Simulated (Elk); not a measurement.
**Elk run on HgI2 (Fm-3m, 3 atoms in the cell): self-consistent single point**

Computed with PBE, all-electron FP-LAPW, Elk's shipped species files, APW+lo basis with extra local orbitals in Elk.

Input:

```
tasks
  0

xctype
  20

rgkmax
  8.0

gmaxvr
  14.0

nxlo
  2

lorbcnd
  .true.

lmaxi
  2

stype
  1

swidth
  0.00367493

maxscl
  100

scale
  9.569603187

avec
    0.0000000000    0.7071067812    0.7071067812
    0.7071067812    0.0000000000    0.7071067812
    0.7071067812    0.7071067812    0.0000000000

sppath
  'species/'

atoms
  2
  'Hg.in'
  1
  0.0000000000  0.0000000000  0.0000000000    0.0 0.0 0.0
  'I.in'
  2
  0.2500000000  0.2500000000  0.2500000000    0.0 0.0 0.0
  0.7500000000  0.7500000000  0.7500000000    0.0 0.0 0.0

ngridk
  4 4 4
```

The program printed (abridged):

```
│ Elk code version 10.2.4 │

All units are atomic (Hartree, Bohr, etc.)

│ Ground-state run starting from atomic densities │

Lattice vectors :
   0.000000000       6.766731307       6.766731307
   6.766731307       0.000000000       6.766731307
   6.766731307       6.766731307       0.000000000

Unit cell volume      :    619.6790178
Brillouin zone volume :   0.4002882239

Muffin-tin inner radius fraction :   0.1000000000E-01

Nuclei treated as point charges

Species :    1 (Hg)
 parameters loaded from : Hg.in
 name : mercury
 nuclear charge    :   -80.00000000
 electronic charge :    80.00000000
 atomic mass :    365653.2012
 muffin-tin radius :    2.800000000
 number of radial points in muffin-tin :    697
 atomic positions (lattice), magnetic fields (Cartesian) :
   1 :   0.00000000  0.00000000  0.00000000    0.00000000  0.00000000  0.00000000

Species :    2 (I)
 parameters loaded from : I.in
 name : iodine
 nuclear charge    :   -53.00000000
 electronic charge :    53.00000000
 atomic mass :    231332.6970
 muffin-tin radius :    2.600000000
 number of radial points in muffin-tin :    597
 atomic positions (lattice), magnetic fields (Cartesian) :
   1 :   0.25000000  0.25000000  0.25000000    0.00000000  0.00000000  0.00000000
   2 :  -0.25000000 -0.25000000 -0.25000000    0.00000000  0.00000000  0.00000000

Total number of atoms per unit cell :    3

Spin treatment :
 spin-unpolarised

Number of Bravais lattice symmetries :   48
Number of crystal symmetries         :   48
Crystal has inversion symmetry
Real symmetric eigensolver will be used

k-point grid :      4     4     4
k-point offset :    0.000000000       0.000000000       0.000000000
k-point set is reduced with full crystal symmetry group
Total number of k-points :        8

Muffin-tin radius times maximum |G+k| :    8.000000000
 using average radius
Maximum |G+k| for APW functions       :    3.000000000
   [... lines left out ...]
Constant for pseudocharge density :   10
Radial integration step length :    4

G-vector grid sizes :     45    45    45
Number of G-vectors :    28763

Maximum angular momentum used for
 APW functions                      :    8
 outer part of muffin-tin           :    6
 inner part of muffin-tin           :    2

Total nuclear charge    :   -186.0000000
Total core charge       :    134.0000000
Total valence charge    :    52.00000000
Total excess charge     :    0.000000000
Total electronic charge :    186.0000000

Effective Wigner radius, rₛ :   0.9265205990

Number of empty states         :   12
Total number of valence states :   38
Total number of core states    :  134

Conduction state local-orbitals added automatically
Total number of local-orbitals :  242

Exchange-correlation functional :     20     0     0
 Perdew-Burke-Ernzerhof, Phys. Rev. Lett. 77, 3865 (1996)
 gradient requirement :    1
 generalised gradient approximation (GGA)

Smearing type :    1
 Methfessel-Paxton order 1, Phys. Rev. B 40, 3616 (1989)
Smearing width :   0.3674930000E-02
Effective electronic temperature (K) :    1160.451112

Mixing type :    3
 Broyden mixing, J. Phys. A: Math. Gen. 17, L317 (1984)

Kohn-Sham potential initialised from atomic data
│ Self-consistent loop started │
│ Loop number : 1 │
 total energy                :     -33915.1042680
│ Loop number : 2 │
 total energy                :     -33915.2323519
RMS change in Kohn-Sham potential (target) :   0.1725117766     (  0.1000000000E-05)
Absolute change in total energy (target)   :   0.1280838973     (  0.1000000000E-03)
│ Loop number : 3 │
 total energy                :     -33914.7737188
RMS change in Kohn-Sham potential (target) :   0.1658665105     (  0.1000000000E-05)
Absolute change in total energy (target)   :   0.4266121778     (  0.1000000000E-03)
│ Loop number : 4 │
 total energy                :     -33907.9418526
RMS change in Kohn-Sham potential (target) :   0.9296163878E-01 (  0.1000000000E-05)
Absolute change in total energy (target)   :    6.938519186     (  0.1000000000E-03)
│ Loop number : 5 │
 total energy                :     -33903.2422247
RMS change in Kohn-Sham potential (target) :   0.3187916271E-01 (  0.1000000000E-05)
Absolute change in total energy (target)   :    6.434257750     (  0.1000000000E-03)
   [... lines left out ...]
Absolute change in total energy (target)   :   0.4793737426E-02 (  0.1000000000E-03)
│ Loop number : 15 │
 total energy                :     -33900.2740398
RMS change in Kohn-Sham potential (target) :   0.1344728100E-05 (  0.1000000000E-05)
Absolute change in total energy (target)   :   0.1935911023E-02 (  0.1000000000E-03)
│ Loop number : 16 │
 total energy                :     -33900.2737610
RMS change in Kohn-Sham potential (target) :   0.6821367176E-06 (  0.1000000000E-05)
Absolute change in total energy (target)   :   0.7628581443E-03 (  0.1000000000E-03)
│ Loop number : 17 │
 total energy                :     -33900.2737560
RMS change in Kohn-Sham potential (target) :   0.1108621643E-06 (  0.1000000000E-05)
Absolute change in total energy (target)   :   0.1956864144E-03 (  0.1000000000E-03)
│ Loop number : 18 │
 total energy                :     -33900.2737466
RMS change in Kohn-Sham potential (target) :   0.4025758617E-07 (  0.1000000000E-05)
Absolute change in total energy (target)   :   0.5828548456E-04 (  0.1000000000E-03)
Convergence targets achieved

│ Loop number : 19 │

Energies :
 Fermi                       :     0.198718097403
 sum of eigenvalues          :     -20789.8501666
 electron kinetic            :      37780.2776077
 core electron kinetic       :      37194.3215121
 Coulomb                     :     -70943.0910084
 Coulomb potential           :     -57606.5481291
 nuclear-nuclear             :     -2307.78084467
 electron-nuclear            :     -79664.0721984
 Hartree                     :      11028.7620347
 Madelung                    :     -42139.8169439
 xc potential                :     -963.579645167
 exchange                    :     -726.866895273
 correlation                 :     -10.5934483250
 total energy                :     -33900.2737443

Density of states at Fermi energy :    57.55774383
 (states/Hartree/unit cell)

Estimated indirect band gap :   0.4164146746E-02
 from k-point      7 to k-point      7
Estimated direct band gap   :   0.4164146746E-02
 at k-point      7

Charges :
 core                        :    134.0000000
 valence                     :    52.00000000
 interstitial                :    5.315754228
 muffin-tins (core leakage)
  species :    1 (Hg)
   atom    1                 :    78.82602287     (  0.7217233477E-04)
  species :    2 (I)
   atom    1                 :    50.92911145     (  0.2006465410E-03)
   atom    2                 :    50.92911145     (  0.2006465410E-03)
 total in muffin-tins        :    180.6842458
 total calculated charge     :    185.9917430
 total charge                :    186.0000000
 error                       :   0.8257048671E-02

│ Self-consistent loop stopped │
```

The run converged in 19 iterations. The count includes the last loop, which Elk runs after its targets are met.

The starting cell was generated: these elements placed on a structure prototype, without a prior relaxation; it need not be a known phase or ordering of this composition. Spin-orbit coupling is off. Values depend on the basis (sphere radii, cutoffs, local orbitals), which need not be converged. The run gives no clean gap (levels at the Fermi energy touch, overlap or are partly filled at this smearing), which alone does not show that the compound is a metal. The log's line on a gap gives a spacing of levels on this mesh, which the program prints for metals too.
